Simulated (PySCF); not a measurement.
Gas-phase reaction: 3 SiO2 + c-Si3H6 → 3 SiO + (H2SiO)3

Method: PySCF energies (xtb for GFN2) plus ideal-gas RRHO corrections (1 bar). † marks an energy on the PBE0/def2-TZVP geometry and frequencies; other levels use their own. CCSD(T) freezes the core. 6-31G* has spherical d functions here. All species are closed-shell singlets. B3LYP is the form with VWN-RPA correlation. c-Si3H6, (H2SiO)3: computed as isolated molecules; such fragments, hydroxides, amides, oligomers or adducts are transient or little studied in the gas. CCSD(T) isn't extrapolated to the basis-set limit. The harmonic model lacks anharmonicity and excited electronic states, which grow with temperature; levels with a mode under 35 cm⁻¹ are left out. Soft modes under 120 cm⁻¹ make the harmonic entropy rough for (H2SiO)3. Warning, large T1 diagnostic: SiO, SiO2 (CCSD(T)/def2-SVP†).

ΔH° and ΔS° at 298 K: B3LYP/6-31G* -905 kJ, -11 J/K; B3LYP/def2-TZVP† -883 kJ, -16 J/K; CCSD(T)/def2-SVP† -926 kJ, -16 J/K; GFN2-xTB -485 kJ, -16 J/K; HF/6-31G* -1088 kJ, -7 J/K; HF/def2-TZVP† -1078 kJ, -16 J/K.

Question: With the heat capacities included, give log10 K (1 bar) at 800, 1000, 1200, 1600, 1800 K from B3LYP/6-31G*, B3LYP/def2-TZVP†, CCSD(T)/def2-SVP†, GFN2-xTB, HF/6-31G*, HF/def2-TZVP†.

Answer: 
```json
[
 {"T (K)": "800", "B3LYP/6-31G*": "58.1", "B3LYP/def2-TZVP†": "56.5", "CCSD(T)/def2-SVP†": "59.2", "GFN2-xTB": "30.6", "HF/6-31G*": "70.3", "HF/def2-TZVP†": "69.2"},
 {"T (K)": "1000", "B3LYP/6-31G*": "46.2", "B3LYP/def2-TZVP†": "44.8", "CCSD(T)/def2-SVP†": "47.0", "GFN2-xTB": "24.2", "HF/6-31G*": "56.0", "HF/def2-TZVP†": "55.0"},
 {"T (K)": "1200", "B3LYP/6-31G*": "38.2", "B3LYP/def2-TZVP†": "37.0", "CCSD(T)/def2-SVP†": "38.9", "GFN2-xTB": "20.0", "HF/6-31G*": "46.4", "HF/def2-TZVP†": "45.5"},
 {"T (K)": "1600", "B3LYP/6-31G*": "28.3", "B3LYP/def2-TZVP†": "27.3", "CCSD(T)/def2-SVP†": "28.7", "GFN2-xTB": "14.7", "HF/6-31G*": "34.5", "HF/def2-TZVP†": "33.7"},
 {"T (K)": "1800", "B3LYP/6-31G*": "24.9", "B3LYP/def2-TZVP†": "24.1", "CCSD(T)/def2-SVP†": "25.3", "GFN2-xTB": "12.9", "HF/6-31G*": "30.5", "HF/def2-TZVP†": "29.7"}
]
```
